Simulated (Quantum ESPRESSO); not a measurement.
Convergence series on SrAsO3 (Pm-3m, 5 atoms in the cell)

```xyz
5
Lattice="3.9033 0.0000 0.0000 0.0000 3.9033 0.0000 0.0000 0.0000 3.9033" Properties=species:S:1:pos:R:3 pbc="T T T"
Sr     0.0000     0.0000     0.0000
As     1.9517     1.9517     1.9517
O      1.9517     1.9517     0.0000
O      0.0000     1.9517     1.9517
O      1.9517     0.0000     1.9517
```

Method of the run: PBEsol, PseudoDojo standard norm-conserving (PBESOL) pseudopotentials (plane waves; Quantum ESPRESSO).

The starting cell comes from a database of computed structures (which also holds hypothetical and non-ambient phases and stackings), without a prior relaxation at this level. Its lattice was rescaled by a random factor within 2.5 % of one.

Held fixed: ecutwfc = 85 Ry; occupations = smearing; smearing = cold; degauss = 0.0147 Ry; potentials = {Sr: Sr.upf, As: As.upf, O: O.upf}; conv_thr = 1e-10 Ry.

ΔF is the free energy per atom less that of the last row (automatic 17 17 17 0 0 0).

| K_POINTS | ΔF (meV/atom) | pressure (GPa) | k-points | plane waves | rough core time (s) |
|---|---|---|---|---|---|
| automatic 1 1 1 0 0 0 | 469.1 | 40.45 | 1 | 5377 | 5 |
| automatic 2 2 2 0 0 0 | 65.1 | 2.45 | 4 | 5400 | 9 |
| automatic 3 3 3 0 0 0 | 58.3 | 2.31 | 4 | 5377 | 10 |
| automatic 4 4 4 0 0 0 | -19.9 | 1.85 | 10 | 5400 | 20 |
| automatic 5 5 5 0 0 0 | 13.2 | 2.10 | 10 | 5377 | 20 |
| automatic 6 6 6 0 0 0 | 1.79 | 2.01 | 20 | 5400 | 60 |
| automatic 7 7 7 0 0 0 | -0.88 | 1.96 | 20 | 5377 | 40 |
| automatic 8 8 8 0 0 0 | 0.77 | 1.96 | 35 | 5400 | 70 |
| automatic 9 9 9 0 0 0 | 0.99 | 1.98 | 35 | 5377 | 70 |
| automatic 11 11 11 0 0 0 | 0.06 | 1.97 | 56 | 5377 | 100 |
| automatic 13 13 13 0 0 0 | -0.29 | 1.96 | 84 | 5377 | 200 |
| automatic 17 17 17 0 0 0 | 0.00 | 1.97 | 165 | 5377 | 400 |

Energy within 2 meV/atom of the last row: from K_POINTS = automatic 6 6 6 0 0 0 on; the one before it is off by 13 meV/atom.

Pressure within 0.1 GPa of the last row: from K_POINTS = automatic 6 6 6 0 0 0 on; the one before it is off by 0.13 GPa. The value it settles on is 1.97 GPa at this level of theory and with the other settings as held.
